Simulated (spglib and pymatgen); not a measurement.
## MgGa in Pmma

Space group Pmma (No. 51); a = 4.718 Å, b = 3.286 Å, c = 4.801 Å, α = β = γ = 90.00°

```tsv
atom	site	symmetry	x	y	z
Mg	2f	mm2	0.2500	0.5000	0.7230
Ga	2e	mm2	0.2500	0.0000	0.2210
```

All Ga atoms are moved by 0.15 Å along [111], the rest is kept.

Question: Give the symmetry of the changed crystal and its independent sites.

Answer: Triclinic, point group 1 (order 1, from 8), Pearson symbol aP4. (No energy is implied.) Sites in one of the equivalent settings:

Space group P1 (No. 1); a = 3.2856 Å, b = 4.7181 Å, c = 4.8008 Å, α = β = γ = 90.00°

```csv
atom,site,symmetry,x,y,z
Mg,1a,1,0.5000,0.7500,0.2770
Mg,1a,1,0.5000,0.2500,0.7230
Ga,1a,1,0.9800,0.2300,0.2010
Ga,1a,1,0.9800,0.7300,0.7590
```

Structure: Materials Project mp-1094863, relaxed with DFT. (spglib and pymatgen; tolerance 0.01 Å.)
